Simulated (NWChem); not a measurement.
System meant: CH$_{5}$BOS; SMILES OBSC

Here is an NWChem input.

```
start job
memory heap 200 mb stack 900 mb global 1100 mb
geometry units angstroms noautoz
  B     -0.657962     1.030983     0.000000
  H     -1.744067     1.566944     0.000000
  O      0.504386     1.728487     0.000000
  H      0.366279     2.680489     0.000000
  S     -0.640694    -0.761876     0.000000
  C      1.136540    -1.142009     0.000000
  H      1.623068    -0.732120    -0.894640
  H      1.235286    -2.235075     0.000000
  H      1.623068    -0.732120     0.894640
end
basis spherical
  B library def2-svp
  H library def2-svp
  O library def2-svp
  S library def2-svp
  C library def2-svp
end
dft
  odft
  mult 2
  xc b3lyp
  iterations 150
  mulliken
end
task dft energy
```

End of the output:

```
 Summary of "ao basis" -> "" (spherical)
 ------------------------------------------------------------------------------
       Tag                 Description            Shells   Functions and Types
 ---------------- ------------------------------  ------  ---------------------
 B                          def2-svp                 6       14   3s2p1d
 H                          def2-svp                 3        5   2s1p
 O                          def2-svp                 6       14   3s2p1d
 S                          def2-svp                 8       18   4s3p1d
 C                          def2-svp                 6       14   3s2p1d

                                 NWChem DFT Module
                                 -----------------

 Summary of "ao basis" -> "ao basis" (spherical)
 ------------------------------------------------------------------------------
       Tag                 Description            Shells   Functions and Types
 ---------------- ------------------------------  ------  ---------------------
 B                          def2-svp                 6       14   3s2p1d
 H                          def2-svp                 3        5   2s1p
 O                          def2-svp                 6       14   3s2p1d
 S                          def2-svp                 8       18   4s3p1d
 C                          def2-svp                 6       14   3s2p1d

      Symmetry analysis of basis
      --------------------------

        a'         60
        a"         25

  number of electrons :                   40
  multiplicity        :                    2
 ------------------------------------------------------------------------
  no. of electrons and multiplicity not compatible                  40
 ------------------------------------------------------------------------
 ------------------------------------------------------------------------
  current input line :
    28: task dft energy
 ------------------------------------------------------------------------
 ------------------------------------------------------------------------
 There is an error in the input file
 ------------------------------------------------------------------------
 For more information see the NWChem manual at https://nwchemgit.github.io

0: no. of electrons and multiplicity not compatible:Received an Error in Communication
```

**Question.** What is wrong, and how is it mended?

**Answer.** The program refused the input. Cause: the multiplicity doesn't fit the number of electrons (an even count wants an odd multiplicity, and the reverse). This input runs:
```
start job
memory heap 200 mb stack 900 mb global 1100 mb
geometry units angstroms noautoz
  B     -0.657962     1.030983     0.000000
  H     -1.744067     1.566944     0.000000
  O      0.504386     1.728487     0.000000
  H      0.366279     2.680489     0.000000
  S     -0.640694    -0.761876     0.000000
  C      1.136540    -1.142009     0.000000
  H      1.623068    -0.732120    -0.894640
  H      1.235286    -2.235075     0.000000
  H      1.623068    -0.732120     0.894640
end
basis spherical
  * library def2-svp
end
dft
  xc b3lyp
  iterations 150
  mulliken
end
task dft energy
```
It converges to -539.24522 Ha (B3LYP/def2-SVP).
